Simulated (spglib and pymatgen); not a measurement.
This cell was written in a non-standard basis with a shifted origin.

```xyz
6
Lattice="-4.6009 2.6294 0.0000 4.6009 2.6294 0.0000 0.0000 0.0000 -5.0708" Properties=species:S:1:pos:R:3 pbc="T T T"
Li     2.6280     2.6840    -2.7134
Li    -0.3457     4.4940    -0.1780
Li    -1.9729     1.8646    -0.1780
Li    -0.3457     2.6840    -2.7134
Mg    -3.4597     2.6890    -2.7134
Mg     1.1412     1.8596    -0.1780
```

Task: Determine the space group and list the independent atoms.

Result: Orthorhombic, point group mmm, Pearson symbol oS12; the primitive cell holds 6 atoms. Sites, in one of the equivalent choices of origin:

Space group Cmcm (No. 63); a = 9.202 Å, b = 5.259 Å, c = 5.071 Å, α = β = γ = 90.00°

| atom | site | symmetry | x | y | z |
|---|---|---|---|---|---|
| Li | 8g | ..m | 0.1616 | 0.1721 | 0.2500 |
| Mg | 4c | m2m | 0.0000 | 0.6711 | 0.2500 |

The structure is the DFT-relaxed one (GGA, GGA+U or r2SCAN) of Materials Project entry mp-1094586. By spglib and pymatgen, symprec 0.01 Å.
